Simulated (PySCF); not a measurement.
Gas-phase reaction: 3 GeH2Cl2 → GeH2 + 2 GeCl3 + 2 H2

Method: PySCF energies (xtb for GFN2) plus ideal-gas RRHO corrections (1 bar). † marks an energy on the PBE0/def2-TZVP geometry and frequencies; other levels use their own. MP2 and CCSD(T) freeze the core. 6-31G* has spherical d functions here. Open shells (unrestricted): GeCl3 (multiplicity 2); the rest are closed-shell singlets. GFN2 has no spin-polarisation term. Ge: all electrons, no relativistic terms. GeH2, GeCl3: computed as isolated molecules; such fragments, hydroxides, amides, oligomers or adducts are transient or little studied in the gas. MP2 isn't extrapolated to the basis-set limit. CCSD(T) isn't extrapolated to the basis-set limit.

```json
[
 {"level": "BLYP/def2-TZVP†", "ΔH°(298 K), kJ": "310"},
 {"level": "CCSD(T)/def2-SVP†", "ΔH°(298 K), kJ": "___"},
 {"level": "GFN2-xTB", "ΔH°(298 K), kJ": "263"},
 {"level": "HF/6-31G*", "ΔH°(298 K), kJ": "394"},
 {"level": "M06-2X/def2-TZVP†", "ΔH°(298 K), kJ": "___"},
 {"level": "MP2/def2-TZVPP†", "ΔH°(298 K), kJ": "___"},
 {"level": "PBE/def2-SVP", "ΔH°(298 K), kJ": "376"},
 {"level": "PBE0/def2-SVP†", "ΔH°(298 K), kJ": "425"},
 {"level": "ωB97M-V/def2-TZVP†", "ΔH°(298 K), kJ": "403"},
 {"level": "ωB97X-V/def2-TZVP†", "ΔH°(298 K), kJ": "___"}
]
```

Task: Fill in the missing entries.

Result: 
- CCSD(T)/def2-SVP†, ΔH°(298 K), kJ: 428
- M06-2X/def2-TZVP†, ΔH°(298 K), kJ: 384
- MP2/def2-TZVPP†, ΔH°(298 K), kJ: 448
- ωB97X-V/def2-TZVP†, ΔH°(298 K), kJ: 439
